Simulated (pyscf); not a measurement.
H₂N–SiH₂–NH₂ + H₂S -> H₂N–SiH(NH₂)–SH + hydrogen (H₂) (four-centre exchange; singlet surface; H–Si, H–S broken, S–Si, H–H formed). Single points on ωB97X-D3(BJ)/def2-SVP structures (PySCF, gas phase). Energies in kcal/mol from the separated reactants.

```
level                   barrier  reaction energy
----------------------  -------  ---------------
PBE/def2-TZVP              30.0            -13.1
r²SCAN/def2-TZVP              …                …
B3LYP-D3(BJ)/def2-TZVP        …            -13.0
PBE0-D3(BJ)/def2-TZVP      32.0            -13.9
ωB97M-D3(BJ)/def2-TZVP     37.5            -12.7
HF/def2-TZVP               59.1             -7.1
```

Problem. Fill in the missing entries.

Solution. 
- r²SCAN/def2-TZVP, barrier: 31.7
- r²SCAN/def2-TZVP, reaction energy: -14.4
- B3LYP-D3(BJ)/def2-TZVP, barrier: 36.0

The functionals in the table span 7.4 kcal/mol in this barrier, from PBE to ωB97M-D3(BJ). One saddle was located; it need not be the lowest between these sides.
